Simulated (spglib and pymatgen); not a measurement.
A powder of Rb₂HfF₆ is trigonal.

Simulated powder pattern, Ag Kα, λ = 0.560885 Å (kinematic, ideal powder, no thermal factors, no anomalous dispersion; the 18 strongest lines at most, above 1 %, up to 2θ = 30°):

| 2θ (°) | I/Imax (%) |
|---|---|
| 6.12 | 30 |
| 6.74 | 10 |
| 9.11 | 100 |
| 10.60 | 60 |
| 12.58 | 10 |
| 14.00 | 59 |
| 14.84 | 31 |
| 17.59 | 36 |
| 18.28 | 28 |
| 18.42 | 14 |
| 21.18 | 27 |
| 21.30 | 19 |
| 22.98 | 18 |
| 23.21 | 17 |
| 25.58 | 9.4 |
| 26.06 | 13 |
| 27.56 | 10 |
| 27.76 | 11 |

**Question.** Index the lines and give the lattice centring and cell parameters.

**Answer.** Centring P, a = b = 6.070 Å, c = 4.768 Å, α = β = 90.00°, γ = 120.00°. Lines: 6.12° (1 0 -1 0), 6.74° (0001), 9.11° (1 0 -1 1)+(0 1 -1 1), 10.60° (1 1 -2 0), 12.58° (1 1 -2 1), 14.00° (0 2 -2 1)+(2 0 -2 1), 14.84° (0 1 -1 2)+(1 0 -1 2), 17.59° (2 1 -3 1)+(1 2 -3 1), 18.28° (2 0 -2 2)+(0 2 -2 2), 18.42° (3 0 -3 0), 21.18° (1 2 -3 2)+(2 1 -3 2), 21.30° (2 2 -4 0), 22.98° (1 1 -2 3), 23.21° (1 3 -4 1)+(3 1 -4 1), 25.58° (4 0 -4 1), 26.06° (3 1 -4 2)+(1 3 -4 2), 27.56° (3 0 -3 3)+(0 3 -3 3), 27.76° (3 2 -5 1)+(2 3 -5 1). The structure behind the pattern has space group P-3m1 (No. 164); the lines alone need not fix it.

Structure: Materials Project mp-13947, relaxed with DFT. By spglib and pymatgen, symprec 0.01 Å.
